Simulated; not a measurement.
A set of related cells and their Bader charge of Au.

Cell A: Ag3Au (Cu3Au type, Pm-3m), 4 atoms in the cell; this is a structure built by hand that this text hasn't matched to a measured one, k-point mesh 12×12×12 on the run's own vectors.
```
Ag3Au
1.0
    4.14751     0.00000     0.00000
    0.00000     4.14751     0.00000
    0.00000     0.00000     4.14751
Au Ag
1 3
Direct
  0.00000   0.00000   0.00000
  0.50000   0.50000   0.00000
  0.50000   0.00000   0.50000
  0.00000   0.50000   0.50000
```

Cell B: AgAu (P4/mmm), 2 atoms in the cell; this is a structure built by hand that this text hasn't matched to a measured one, k-point mesh 16×16×12 on the run's own vectors.
```yaml
crystal:
  lattice:
    - [2.92055, 0.00000, 0.00000]
    - [0.00000, 2.92055, 0.00000]
    - [0.00000, 0.00000, 4.18287]
  atoms:
    - { symbol: Ag, position: [0.00000, 0.00000, 0.00000] }
    - { symbol: Au, position: [0.50000, 0.50000, 0.50000] }
```

Cell C: AgAu3 (Cu3Au type, Pm-3m), 4 atoms in the cell; this is a structure built by hand that this text hasn't matched to a measured one, k-point mesh 12×12×12 on the run's own vectors.
```yaml
crystal:
  lattice:
    - [4.15150, 0.00000, 0.00000]
    - [0.00000, 4.15150, 0.00000]
    - [0.00000, 0.00000, 4.15150]
  atoms:
    - { symbol: Ag, position: [0.00000, 0.00000, 0.00000] }
    - { symbol: Au, position: [0.50000, 0.50000, 0.00000] }
    - { symbol: Au, position: [0.50000, 0.00000, 0.50000] }
    - { symbol: Au, position: [0.00000, 0.50000, 0.50000] }
```

Plane-wave PAW calculations with the program, its default PAW set, cutoff 420 eV, 500 eV for r2SCAN. The structures are at rest with PBE; other levels are single points on them. HSE06 runs on coarser k-point meshes. Some cells are metallic or hold partly filled levels, where a hybrid on a coarse mesh is less sure. Neutral cells; Fermi-Dirac smearing of at most 0.10 eV in the solids, energies taken to zero width. The lattices are those relaxed with PBE, so at other levels the solids can be strained, which adds to the spread. The runs are scalar-relativistic, without spin-orbit coupling. A dispersion term ran beside these levels; it doesn't touch the electrons. Electrons of density maxima off the nuclei are shared among the atoms. Mean over the atoms, with the range where they differ; positive means electrons lost.

Question: Give the Bader charge of Au (e) at the level PBE, cell by cell.

Answer: 
| cell | PBE |
|---|---|
| A | -0.31 |
| B | -0.19 |
| C | -0.09 |

With PBE the value is lowest for A and highest for C.

Question: And at the other levels?

Answer: 
| cell | r2SCAN | HSE06 |
|---|---|---|
| A | -0.36 | -0.32 |
| B | -0.22 | -0.20 |
| C | -0.10 | -0.09 |

With r2SCAN the value is lowest for A and highest for C. With HSE06 the value is lowest for A and highest for C.
